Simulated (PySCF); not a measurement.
Gas-phase reaction: F2O + H2O → F2 + H2O2

Computed with PySCF (xtb for GFN2) and rigid-rotor harmonic-oscillator thermochemistry at 1 bar. 'Table' is the NASA 1993 thermochemical table (part measured, part estimated). † marks an energy on the PBE0/def2-TZVP geometry and frequencies; other levels use their own. CCSD(T) freezes the core. 6-31G* has spherical d functions here. All species are closed-shell singlets. B3LYP is the form with VWN-RPA correlation. CCSD(T) isn't extrapolated to the basis-set limit. The table's entry may be an old estimate for F2O (not checked at source). Warning, point group unlike the PBE0 one: H2O2 (GFN2-xTB).

```csv
level,"ΔH°(298 K), kJ"
table,81.0
B3LYP/6-31G*,(withheld)
B3LYP/def2-TZVP†,(withheld)
BLYP/def2-TZVP†,92.8
CCSD(T)/def2-SVP†,63.0
CCSD(T)/def2-TZVPP†,(withheld)
GFN2-xTB,23.6
HF/def2-TZVP†,74.3
PBE0/def2-SVP†,(withheld)
PBE0/def2-TZVP,87.3
LDA/def2-TZVP†,102.8
ωB97X-V/def2-TZVP†,85.7
```

Q: Fill in the missing entries.

A: 
- B3LYP/6-31G*, ΔH°(298 K), kJ: 75.4
- B3LYP/def2-TZVP†, ΔH°(298 K), kJ: 86.5
- CCSD(T)/def2-TZVPP†, ΔH°(298 K), kJ: 79.5
- PBE0/def2-SVP†, ΔH°(298 K), kJ: 73.6
